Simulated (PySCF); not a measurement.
PySCF input for Si(H)2(OH)(OEt) (C2H8O2Si), SMILES C(O[SiH2]O)C, PBE/pcSseg-1. Coordinates come from a r2SCAN-D4/def2-SVP optimisation. The values are those of a single conformer.

```python
import numpy as np
from pyscf import gto, scf, dft
from pyscf.prop.nmr import rks as nmr

mol = gto.M(
    atom='''
    Si    1.06435936    0.10977668    0.80012562
    O     2.17031465    0.32120061   -0.42442348
    O    -0.40586995   -0.44080902    0.25786801
    C    -1.25914398    0.31442951   -0.59200236
    C    -2.57403067   -0.41573556   -0.75263841
    H     0.92578471    1.46178004    1.40541094
    H     1.50508799   -0.92464611    1.77381478
    H     2.47856654   -0.47926774   -0.86543772
    H    -0.77541792    0.46146736   -1.57739594
    H    -1.42828012    1.32295400   -0.16307851
    H    -3.25355728    0.14568891   -1.41247968
    H    -2.40757182   -1.41319812   -1.18745003
    H    -3.06215268   -0.54694824    0.22514571
    ''',
    basis='pcSseg-1',
    charge=0,
    spin=0,
    max_memory=1600,
    verbose=3,
)
mf = dft.RKS(mol, xc='pbe')
mf.grids.level = 3
mf.conv_tol = 1e-10
mf.max_cycle = 100
mf.kernel()
n = nmr.NMR(mf)
n.verbose = 2
n.max_cycle_cphf = 60
sigma = n.kernel()
print('atom   isotropic/ppm   span/ppm')
for i, s in enumerate(sigma):
    w = np.linalg.eigvalsh((s + s.T) / 2)
    print(f'{mol.atom_symbol(i):2s}{i + 1:3d} {w.mean():14.3f} {w[2] - w[0]:11.3f}')
```

Log of the run:

```
converged SCF energy = -520.583440525803
atom   isotropic/ppm   span/ppm
Si  1        361.486      46.269
O   2        268.931      70.009
O   3        232.554     138.657
C   4        113.916      74.636
C   5        159.729      36.535
H   6         26.302       8.313
H   7         26.199       9.252
H   8         29.701      18.161
H   9         26.985       9.789
H  10         27.326       8.573
H  11         30.165       9.896
H  12         29.767       8.330
H  13         29.771       8.341
```

The calculation finished and met its thresholds.

Cost: around 28 core-seconds (rough).
